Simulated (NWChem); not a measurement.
|  | SMILES | formula | geometry optimised at |
|---|---|---|---|
| A | C1OC(F)=C(O1)F | C3H2F2O2 | PBE0/def2-SVP |
| B | C[S][Cu]<-[OH2] | CH5CuOS | PBE0/def2-SVP |
| C | [F][ZnH] | ZnHF | PBE0/def2-SVP |
| D | [CH3][Al]([OH])[F] | CH4AlFO | PBE0/def2-SVP |

### Question
Rank by dipole moment, lowest first, as NWChem gives it at PBE/def2-SVP. Flexible species stand in one conformer each, which need not be the lowest.

### Answer
D (0.68 D), A (1.41 D), C (1.81 D), B (7.02 D)
